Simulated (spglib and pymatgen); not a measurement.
Zr3(Cu2Ge)2: a form to analyse

The cell below is in an arbitrary setting: basis, origin, orientation and order of atoms are not standard.

```
CELL_PARAMETERS angstrom
     -0.55567    -6.00723    -2.15127
     -4.18328     1.62558     6.07596
     -3.41822     6.45207     1.93553
ATOMIC_POSITIONS crystal
  Cu 0.23570 0.03899 0.58594
  Cu 0.71296 0.80035 0.82457
  Cu 0.47433 0.56172 0.06321
  Cu 0.97433 0.80035 0.32457
  Ge 0.80766 0.13369 0.49124
  Ge 0.14100 0.46702 0.15790
  Zr 0.97433 0.20886 0.91607
  Zr 0.56583 0.80035 0.32457
  Zr 0.38283 0.39185 0.73308
```

### Question
Find the space group, the conventional cell and the occupied Wyckoff positions.

### Answer
Hexagonal, point group -6m2, Pearson symbol hP9; the primitive cell holds 9 atoms. Sites, in one of the equivalent choices of origin:

Space group P-62m (No. 189); a = 6.405 Å, b = 6.405 Å, c = 4.005 Å, α = 90.00°, β = 90.00°, γ = 120.00°

```json
[
 {"atom": "Zr", "site": "3g", "symmetry": "m2m", "x": "0.4085", "y": "0.4085", "z": "0.5000"},
 {"atom": "Cu", "site": "1b", "symmetry": "-62m", "x": "0.0000", "y": "0.0000", "z": "0.5000"},
 {"atom": "Cu", "site": "3f", "symmetry": "m2m", "x": "0.0000", "y": "0.2386", "z": "0.0000"},
 {"atom": "Ge", "site": "2c", "symmetry": "-6..", "x": "0.3333", "y": "0.6667", "z": "0.0000"}
]
```

Coordinates from mp-15985 of the Materials Project (computed, not measured). (spglib and pymatgen; tolerance 0.01 Å.)
